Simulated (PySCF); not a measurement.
Gas-phase reaction: 4 SF₅ + O = SOF₂ + 3 SF₆

Energies from PySCF, thermal terms from the rigid-rotor harmonic-oscillator model, ideal gas at 1 bar. 'Table' is the NASA 1993 thermochemical table (part measured, part estimated). After a fit of one offset per element over all species, the range-separated, M06-2X, PBE0/def2-QZVP and CCSD(T)/def2-TZVPP enthalpies, where run, lie to one side of the table for SF₅ (+45 kJ/mol), SOF₂ (-46 kJ/mol): a fault of the table's entry, another state or a shared error of the levels is possible; this was not checked at source. † marks an energy on the PBE0/def2-TZVP geometry and frequencies. Open shells (unrestricted): SF₅ (multiplicity 2), O (multiplicity 3); the rest are closed-shell singlets. Spin-orbit splitting is ignored; it lowers the true energy and changes the entropy of O. For this reaction the table lies outside the span of B3LYP, M06-2X, MP2, PBE0, r2SCAN, ωB97M-V, ωB97X-V in their largest bases here; which side is off was not settled. The table's entry may be an old estimate for SF₅, SOF₂ (not checked at source).

ωB97X-V/def2-TZVP† gives ΔH°(298 K) = -1014.3 kJ.

Q: What does LDA/def2-TZVP† give, and where does the table lie?

A: LDA/def2-TZVP†: -1115.6 kJ. Table: -820.7 kJ.
